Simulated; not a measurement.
Stretching the Si1–Si2 bond in H4Si2 (SMILES [SiH2]=[SiH2]) (multiplicity 1 held, fragments rigid). Energies count from the point at 2.159 Å.
Geometry at that point (charge 0, multiplicity 1):
| atom | x (Å) | y (Å) | z (Å) |
|---|---|---|---|
| Si | -1.0632 | -0.0337 | 0.1832 |
| Si | 1.0632 | 0.0337 | -0.1832 |
| H | -1.8786 | 1.1724 | -0.0738 |
| H | -1.8023 | -1.2861 | -0.0831 |
| H | 1.8786 | -1.1724 | 0.0738 |
| H | 1.8023 | 1.2861 | 0.0831 |

Signs of static correlation in cc-pV(T+d)Z, with CASSCF(4,4), from runs.

```
R (Å)  T1 of restricted CCSD  ⟨S²⟩ of UHF  largest double amplitude of restricted CCSD  weight of the CASSCF reference in MRCISD  CASSCF natural occupations
-----  ---------------------  -----------  -------------------------------------------  ----------------------------------------  --------------------------
1.727                  0.015        0.000                                        0.095                                     0.890         1.99 1.95 0.05 0.01
1.943                  0.016        0.165                                        0.128                                     0.891         1.99 1.91 0.09 0.01
2.159                  0.018        0.535                                        0.164                                     0.891         1.98 1.87 0.13 0.02
2.375                  0.021        0.737                                        0.202                                     0.891         1.97 1.81 0.19 0.03
2.591             (withheld)        0.851                                        0.237                                     0.891         1.96 1.74 0.26 0.04
2.915                  0.050        0.968                                        0.271                                     0.890         1.93 1.62 0.38 0.07
3.238                  0.048   (withheld)                                        0.239                                     0.890         1.88 1.52 0.48 0.13
3.778                  0.015        1.265                                        0.113                                     0.895         1.90 1.86 0.13 0.10
4.318                  0.014        1.277                                        0.078                                     0.896         1.89 1.87 0.12 0.11
4.965                  0.014        1.274                                        0.066                                     0.897         1.89 1.88 0.12 0.12
5.829                  0.014        1.272                                        0.062                                     0.897         1.88 1.88 0.12 0.12
6.908                  0.014        1.271                                        0.061                                     0.897         1.88 1.88 0.12 0.12
```

**Question.** What belongs in the gaps?

**Answer.** 
- 2.591, T1 of restricted CCSD: 0.029
- 3.238, ⟨S²⟩ of UHF: 1.443

Doubts at one or more of the structures used: a restricted determinant that unrestricted orbitals would lower (R-CCSD(T)/cc-pV(T+d)Z); T1 above 0.05 (R-CCSD(T)/cc-pV(T+d)Z, U-CCSD(T)/cc-pV(T+d)Z); a spin-contaminated determinant (U-CCSD(T)/cc-pV(T+d)Z).
